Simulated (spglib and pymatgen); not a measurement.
The cell below is in an arbitrary setting: basis, origin, orientation and order of atoms are not standard.

```
Ho5CoSb2
1.0
   12.11429     0.00000     0.00000
   12.11429    -8.67171     7.88132
   12.11429    -8.67171     0.00000
Co Ho Sb
4 20 8
Direct
  0.50209   0.08282   0.18860
  0.98381   0.95366   0.81776
  0.48381   0.58282   0.18860
  0.00209   0.45366   0.81776
  0.27243   0.19444   0.36276
  0.64191   0.84204   0.21516
  0.14191   0.69444   0.36276
  0.30112   0.39586   0.37556
  0.77243   0.34204   0.21516
  0.71347   0.69444   0.79120
  0.80112   0.14062   0.63080
  0.99475   0.06734   0.20408
  0.18478   0.64062   0.63080
  0.19511   0.86288   0.90854
  0.68478   0.89586   0.37556
  0.79079   0.36288   0.90854
  0.84399   0.19444   0.79120
  0.34399   0.34204   0.64360
  0.69511   0.67360   0.09782
  0.49475   0.46914   0.80228
  0.29079   0.17360   0.09782
  0.99115   0.56734   0.20408
  0.49115   0.96914   0.80228
  0.21347   0.84204   0.64360
  0.40729   0.94964   0.08005
  0.06207   0.44964   0.08005
  0.07861   0.08684   0.92631
  0.56207   0.08684   0.44285
  0.57861   0.44964   0.56351
  0.90729   0.58684   0.44285
  0.92383   0.94964   0.56351
  0.42383   0.58684   0.92631
```

What is the symmetry of this crystal? Give space group, standard cell and sites.

Orthorhombic, point group mmm, Pearson symbol oP32; the primitive cell holds 32 atoms. Sites, in one of the equivalent choices of origin:

Space group Pnma (No. 62); a = 12.1143 Å, b = 8.6717 Å, c = 7.8813 Å, α = 90.00°, β = 90.00°, γ = 90.00°

```
atom  site  symmetry       x       y       z
----  ----  --------  ------  ------  ------
Ho      4c       .m.  0.2022  0.2500  0.1554
Ho      4c       .m.  0.4982  0.2500  0.0491
Ho      4c       .m.  0.1918  0.7500  0.1224
Ho      8d         1  0.0653  0.0358  0.8238
Co      4c       .m.  0.4909  0.2500  0.4354
Sb      8d         1  0.1726  0.5083  0.4314
```

Coordinates from mp-510594 of the Materials Project (computed, not measured). (spglib and pymatgen; tolerance 0.01 Å.)
